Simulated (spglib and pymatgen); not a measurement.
**Ba3In2WO9: a form to analyse**

The cell below is in an arbitrary setting: basis, origin, orientation and order of atoms are not standard.

```xyz
30
Lattice="5.9747 0.0000 0.0000 0.0000 8.4586 0.0000 -2.9873 4.2293 8.9753" Properties=species:S:1:pos:R:3 pbc="T T T"
Ba     1.6463     3.7035     5.8696
Ba     1.6463     3.7036     0.0859
Ba     1.6463     8.0800     5.8696
Ba     1.6463     8.0800     0.0859
Ba     4.6336     8.1392     2.9777
Ba     4.6336     3.6443     2.9777
In    -1.3410    10.1211     6.0168
In     1.6463     1.6625     2.9777
In     1.6463     5.8918     2.9777
In     1.6463     5.8918     8.9140
O      3.1358    10.1211     4.5394
O     -1.3410     7.8525     6.0347
O      0.2321    10.1211     7.5623
O      0.0732     5.8918     7.3685
O      3.2589     5.8918     1.3478
O      0.0337     5.8918     1.3478
O      1.6463     7.9345     2.9777
O      3.0605    10.1211     7.5623
O      0.1568    10.1211     4.5394
O      1.6463    12.0818     8.8961
O      3.2589     5.8918     4.6077
O      0.0337     5.8918     4.6077
O     -1.3410     3.9311     6.0347
O      3.1358     1.6625     1.4160
O      0.1568     1.6625     1.4160
O      3.2194     5.8918     7.3685
O      1.6463     3.8490     2.9777
O      1.6463     8.1604     8.8961
W      1.6463    10.1211     8.9463
W     -1.3410     5.8918     5.9845
```

Problem. Determine the space group and list the independent atoms.

Solution. Orthorhombic, point group mmm, Pearson symbol oI60; the primitive cell holds 30 atoms. Sites, in one of the equivalent choices of origin:

Space group Immm (No. 71); a = 5.9747 Å, b = 8.4586 Å, c = 17.9506 Å, α = 90.00°, β = 90.00°, γ = 90.00°

```
atom  site  symmetry       x       y       z
----  ----  --------  ------  ------  ------
Ba      8l       m..  0.0000  0.2587  0.1611
Ba      4h       m2m  0.0000  0.2343  0.5000
In      4i       mm2  0.0000  0.0000  0.3307
In      2a       mmm  0.0000  0.0000  0.0000
In      2d       mmm  0.0000  0.5000  0.0000
W       4j       mm2  0.5000  0.0000  0.1675
O       8l       m..  0.0000  0.2682  0.3297
O       4g       m2m  0.0000  0.2415  0.0000
O       8m       .m.  0.2699  0.0000  0.0908
O       8m       .m.  0.2507  0.0000  0.4130
O       8m       .m.  0.2633  0.0000  0.2446
```

The structure is the DFT-relaxed one (GGA, GGA+U or r2SCAN) of Materials Project entry mp-1228476. By spglib and pymatgen, symprec 0.01 Å.
